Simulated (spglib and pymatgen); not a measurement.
# Bi$_{2}$PO$_{6}$: one structure

```cif
data_Bi8O24P4
_chemical_formula_sum 'Bi8 P4 O24'
_space_group_name_H-M_alt 'P21/c'
_space_group_IT_number 14
_space_group_name_Hall '-P 2ybc'
_cell_length_a 7.02957
_cell_length_b 7.05287
_cell_length_c 10.53715
_cell_angle_alpha 90.000
_cell_angle_beta 108.165
_cell_angle_gamma 90.000
loop_
_atom_site_label
_atom_site_type_symbol
_atom_site_symmetry_multiplicity
_atom_site_Wyckoff_symbol
_atom_site_fract_x
_atom_site_fract_y
_atom_site_fract_z
_atom_site_occupancy
Bi1 Bi 4 e 0.74630 0.10290 0.02600 1
Bi2 Bi 4 e 0.39510 0.37690 0.18210 1
P1 P 4 e 0.13040 0.06900 0.33080 1
O1 O 4 e 0.50890 0.07030 0.12040 1
O2 O 4 e 0.57840 0.20630 0.36160 1
O3 O 4 e 0.16660 0.14780 0.20200 1
O4 O 4 e 0.18490 0.20710 0.45190 1
O5 O 4 e 0.72810 0.39240 0.12790 1
O6 O 4 e 0.09420 0.51780 0.21390 1
```

Question: List the strongest reflections for neutron radiation (λ = 1.5401 Å).

Answer: Simulated powder pattern, neutron, λ = 1.5401 Å (kinematic, ideal powder, no thermal factors, coherent scattering alone; the 30 strongest lines at most, above 1 %, up to 2θ = 90°):

```
2θ (°)  d (Å)  I/Imax (%)                hkl
------  -----  ----------  -----------------
27.05   3.292          57           (-2 0 2)
28.34   3.145          29     (112)+(-2 1 1)
28.68   3.109          52           (-1 2 1)
29.56   3.018          19              (210)
29.58   3.017          61              (013)
31.48   2.839          19           (-1 2 2)
38.76   2.321          26           (-3 0 2)
40.69   2.215          24           (-3 1 1)
42.28   2.135          62              (104)
42.41   2.129          34              (123)
42.43   2.128          41              (032)
46.42   1.954         100     (132)+(-2 3 1)
46.63   1.946          32           (-3 2 1)
46.72   1.942          26           (-1 3 3)
46.79   1.939          50           (-2 1 5)
48.82   1.863          34           (-3 2 3)
49.82   1.828          26              (231)
52.14   1.752          19  (-1 3 4)+(-1 0 6)
52.19   1.751          52           (-2 2 5)
56.90   1.617          35              (330)
63.97   1.454          22              (402)
71.85   1.313          26        (510)+(413)
72.26   1.306          19           (-1 0 8)
75.08   1.264          38           (-2 5 3)
83.59   1.155          18           (-6 1 3)
86.34   1.125          33              (227)
88.47   1.104          20           (-5 3 6)
88.49   1.104          27              (155)
88.90   1.100          28     (-1 2 9)+(610)
89.01   1.099          24           (-5 4 2)
```

Coordinates from mp-1194903 of the Materials Project (computed, not measured). (spglib and pymatgen; tolerance 0.01 Å.)
